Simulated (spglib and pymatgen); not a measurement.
# Cu2SiHgSe4 in Pmn2₁

Space group Pmn2₁ (No. 31); a = 8.1244 Å, b = 6.8606 Å, c = 6.6503 Å, α = β = γ = 90.00°

| atom | site | symmetry | x | y | z |
|---|---|---|---|---|---|
| Si | 2a | m.. | 0.0000 | 0.6789 | 0.0003 |
| Cu | 4b | 1 | 0.2526 | 0.1762 | 0.0114 |
| Hg | 2a | m.. | 0.0000 | 0.3490 | 0.5138 |
| Se | 2a | m.. | 0.0000 | 0.3490 | 0.9179 |
| Se | 4b | 1 | 0.2730 | 0.1553 | 0.3738 |
| Se | 2a | m.. | 0.0000 | 0.7085 | 0.3501 |

**Question.** List all atoms of the conventional cell.

**Answer.** 16 atoms, in fractional coordinates:

| atom | x | y | z |
|---|---|---|---|
| Si | 0.0000 | 0.6789 | 0.0003 |
| Si | 0.5000 | 0.3211 | 0.5003 |
| Cu | 0.2474 | 0.8238 | 0.5114 |
| Cu | 0.2526 | 0.1762 | 0.0114 |
| Cu | 0.7474 | 0.1762 | 0.0114 |
| Cu | 0.7526 | 0.8238 | 0.5114 |
| Hg | 0.0000 | 0.3490 | 0.5138 |
| Hg | 0.5000 | 0.6510 | 0.0138 |
| Se | 0.0000 | 0.3490 | 0.9179 |
| Se | 0.5000 | 0.6510 | 0.4179 |
| Se | 0.2270 | 0.8447 | 0.8738 |
| Se | 0.2730 | 0.1553 | 0.3738 |
| Se | 0.7270 | 0.1553 | 0.3738 |
| Se | 0.7730 | 0.8447 | 0.8738 |
| Se | 0.0000 | 0.7085 | 0.3501 |
| Se | 0.5000 | 0.2915 | 0.8501 |

The structure is the DFT-relaxed one (GGA, GGA+U or r2SCAN) of Materials Project entry mp-1212937. By spglib and pymatgen, symprec 0.01 Å.
